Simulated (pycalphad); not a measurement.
**Effect of Al content in Ti-Al**

All values are pycalphad results on the COST 507 light-alloy database (1999) (1 atm), not direct measurements. The database dates from 1999; later assessments differ in places, in temperatures and in the compounds included. Amounts are mole fractions of atoms.

### Question
One of these alloys has its liquidus at 1668 K, its solidus at 1652 K, and holds AL2TI 0.99, ALTI 0.01 at 1100 K. Which?
(A) Ti-8.33Al (at.%)
(B) Ti-49.95Al (at.%)
(C) Ti-24.98Al (at.%)
(D) Ti-33.3Al (at.%)
(E) Ti-66.6Al (at.%)

### Answer
E, Ti-66.6Al (at.%). The others: Ti-8.33Al (at.%), liquidus 1970, solidus 1966; Ti-24.98Al (at.%), liquidus 1985, solidus 1982; Ti-33.3Al (at.%), liquidus 1956, solidus 1937; Ti-49.95Al (at.%), liquidus 1791, solidus 1721

Database names, with the compositions (at.%) that they take in these runs: ALTI: Al 50-62 Ti 38-50; AL2TI: Al 67 Ti 33.
